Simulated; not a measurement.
**Whose spectrum is this?**

Method: r2SCAN, independent particles, without spin-orbit coupling, line width 0.1 eV (Gaussian); metals get a typed carrier damping. The response is along the first axis of the cell.

E (eV), Im ε and a bar:
```
     0.00       0.00 
     0.25       0.00 
     0.50       0.00 
     0.75       0.00 
     1.00       0.00 
     1.25       0.00 
     1.50       0.00 
     1.75       0.00 
     2.00       0.00 
     2.25       0.00 
     2.50       0.10 
     2.75       0.59 #
     3.00       0.80 ##
     3.25       1.50 ###
     3.50       4.31 ##########
     3.75       6.86 ################
     4.00      10.66 #########################
     4.25      12.89 ##############################
     4.50      11.86 ############################
     4.75      11.44 ###########################
     5.00       9.58 ######################
     5.25       7.15 #################
     5.50       5.72 #############
     5.75       6.26 ###############
     6.00       4.90 ###########
     6.25       4.54 ###########
     6.50       5.08 ############
     6.75       6.05 ##############
     7.00       5.86 ##############
     7.25       5.86 ##############
     7.50       4.48 ##########
     7.75       3.25 ########
     8.00       2.91 #######
     8.25       2.54 ######
     8.50       2.27 #####
     8.75       2.15 #####
     9.00       2.36 ######
     9.25       3.24 ########
     9.50       2.61 ######
     9.75       2.02 #####
    10.00       2.20 #####
    10.25       2.79 ######
    10.50       2.95 #######
    10.75       3.29 ########
    11.00       2.53 ######
    11.25       1.69 ####
    11.50       1.45 ###
    11.75       1.43 ###
    12.00       1.20 ###
    12.25       0.88 ##
    12.50       0.87 ##
    12.75       0.80 ##
    13.00       0.85 ##
    13.25       0.71 ##
    13.50       0.69 ##
    13.75       0.71 ##
    14.00       0.82 ##
    14.25       0.96 ##
    14.50       0.91 ##
    14.75       0.94 ##
    15.00       1.11 ###
    15.25       1.52 ####
    15.50       1.48 ###
    15.75       1.29 ###
    16.00       1.28 ###
```

Question: To which candidate does it belong?
A. Bi2Te2PbS2 (R-3m)
B. PbO (P4/nmm)
C. Al2O3 (R-3c)
D. Ga2O3 (C2/m)

Answer: B. PbO (P4/nmm): least direct gap 2.53 eV, ε∞ = 6.50 along the first axis, strongest peak along the first axis at 4.16 eV. The others: Ga2O3 (C2/m), least direct gap 3.12 eV, ε∞ = 3.68 along the first axis, strongest peak along the first axis at 10.07 eV; Al2O3 (R-3c), least direct gap 7.11 eV, ε∞ = 3.06 along the first axis, strongest peak along the first axis at 12.35 eV; Bi2Te2PbS2 (R-3m), least direct gap 0.58 eV, ε∞ = 18.64 along the first axis, strongest peak along the first axis at 2.64 eV.

Wall times in the study that this comes from, which may hold more runs than are used here, on shared hosts:

| run | level | formula | atoms | k-mesh | cutoff | dense mesh | hardware | wall time |
| --- | --- | --- | --- | --- | --- | --- | --- | --- |
| SCF and bands | PBE | PbO | 4 | 6×6×5 | 420 eV | – | 4 threads of Arm Neoverse V2 | 2 s |
| SCF and optical response | r2SCAN | PbO | 4 | 6×6×5 | 500 eV | 8×8×6 | 4 threads of Arm Neoverse V2 | 38 s |
| SCF and bands | PBE | Ga2O3 | 10 | 8×8×4 | 420 eV | – | 4 threads of Intel Xeon Platinum 8259CL at 2.50GHz (Skylake/Cascade Lake) | 8.5 s |
| SCF and optical response | r2SCAN | Ga2O3 | 10 | 8×8×4 | 500 eV | 8×8×4 | 4 threads of Intel Xeon Platinum 8259CL at 2.50GHz (Skylake/Cascade Lake) | 2.7 min |
| SCF and bands | PBE | Al2O3 | 10 | 6×6×6 | 420 eV | – | 4 threads of Arm Neoverse V1 | 3.4 s |
| SCF and optical response | r2SCAN | Al2O3 | 10 | 6×6×6 | 500 eV | 6×6×6 | 4 threads of Arm Neoverse V1 | 43 s |
| SCF and bands | PBE | Bi2Te2PbS2 | 7 | 6×6×6 | 420 eV | – | 4 threads of Arm Neoverse V2 | 9.8 s |
| SCF and optical response | r2SCAN | Bi2Te2PbS2 | 7 | 6×6×6 | 500 eV | 6×6×6 | 4 threads of Arm Neoverse V2 | 3.8 min |

[Logs are printed without paths, hosts, clocks, repeated set-up lines and the standing remarks that a program may print on its own settings, such as how far it seeks lower states.]
